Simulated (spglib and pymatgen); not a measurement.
A powder of Hg$_{3}$SO$_{6}$ is trigonal.

Simulated powder pattern, Cu Kα, λ = 1.54184 Å (kinematic, ideal powder, no thermal factors, no anomalous dispersion; the 18 strongest lines at most, above 1 %, up to 2θ = 90°):

```tsv
2θ (°)	I/Imax (%)
14.39	9.7
16.85	21
26.39	50
30.34	100
30.72	6.9
34.08	58
38.42	10
38.69	9.5
46.42	32
47.44	8.4
51.41	18
54.18	15
58.70	22
60.87	9.3
63.13	8.2
78.05	7.6
83.66	9.5
85.65	8.6
```

Problem. Assign Miller indices and find the cell.

Solution. Centring P, a = b = 7.1096 Å, c = 10.1331 Å, α = β = 90.00°, γ = 120.00°. Lines: 14.39° (1 0 -1 0), 16.85° (1 0 -1 1)+(0 1 -1 1), 26.39° (0003), 30.34° (2 0 -2 1)+(0 2 -2 1), 30.72° (1 1 -2 2), 34.08° (0 2 -2 2)+(2 0 -2 2), 38.42° (1 0 -1 4)+(0 1 -1 4), 38.69° (2 1 -3 0), 46.42° (2 0 -2 4)+(0 2 -2 4), 47.44° (1 2 -3 3)+(2 1 -3 3), 51.41° (2 2 -4 0), 54.18° (0 2 -2 5)+(2 0 -2 5), 58.70° (2 2 -4 3), 60.87° (0 4 -4 1)+(4 0 -4 1), 63.13° (4 0 -4 2)+(0 4 -4 2), 78.05° (2 2 -4 6), 83.66° (4 2 -6 1)+(2 4 -6 1), 85.65° (2 4 -6 2)+(4 2 -6 2). The structure behind the pattern has space group P3₁21 (No. 152); the lines alone need not fix it.

Structure: Materials Project mp-560316, relaxed with DFT. Analysis: spglib and pymatgen, 0.01 Å.
